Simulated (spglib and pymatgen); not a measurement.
# Pd2Cl2O: one structure

A powder of Pd$_{2}$Cl$_{2}$O is tetragonal.

Simulated powder pattern, Cu Kα1, λ = 1.54056 Å (kinematic, ideal powder, no thermal factors, no anomalous dispersion; the 18 strongest lines at most, above 1 %, up to 2θ = 90°):

| 2θ (°) | I/Imax (%) |
|---|---|
| 16.27 | 100 |
| 27.51 | 10 |
| 30.01 | 6.8 |
| 32.12 | 41 |
| 32.87 | 74 |
| 35.71 | 9.0 |
| 39.30 | 8.3 |
| 41.16 | 40 |
| 42.79 | 8.3 |
| 47.32 | 11 |
| 51.63 | 10 |
| 54.14 | 24 |
| 56.79 | 13 |
| 58.22 | 13 |
| 59.49 | 5.8 |
| 62.37 | 11 |
| 67.20 | 17 |
| 89.34 | 8.0 |

Question: Assign Miller indices and find the cell.

Answer: Centring I, a = b = 6.4788 Å, c = 10.0484 Å, α = β = γ = 90.00°. Lines: 16.27° (101), 27.51° (200), 30.01° (103), 32.12° (211), 32.87° (202), 35.71° (004), 39.30° (220), 41.16° (213), 42.79° (301), 47.32° (105), 51.63° (321), 54.14° (224), 56.79° (400), 58.22° (323), 59.49° (411), 62.37° (206), 67.20° (422), 89.34° (426). The structure behind the pattern has space group I4₁/amd, origin choice 1 (No. 141); the lines alone need not fix it.

Coordinates from mp-28323 of the Materials Project (computed, not measured). Worked out with spglib and pymatgen to 0.01 Å.
